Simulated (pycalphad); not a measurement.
CALPHAD calculation (pycalphad, COST 507 light-alloy database (1999)), 1 atm. The data set is of 1999 and partly superseded. Amounts are mole fractions of atoms. Diffusion is slow at the low end, where real alloys seldom reach equilibrium.

### Question
Give the equilibrium state of Cr-15.9Al (wt.%) at 750 K.

### Answer
BCC_A2, fraction 0.610, with 13.1 Al wt.%; ALCR2, fraction 0.390, with 20.6 Al wt.%.

### Question
Give the equilibrium state of Cr-15.9Al (wt.%) at 1950 K.

### Answer
BCC_A2, fraction 0.951, with 15.5 Al wt.%; LIQUID, fraction 0.049, with 24.2 Al wt.%.

Database names, with the compositions (at.%) that they take in these runs: ALCR2: Cr 67 Al 33. BCC_A2 is bcc.
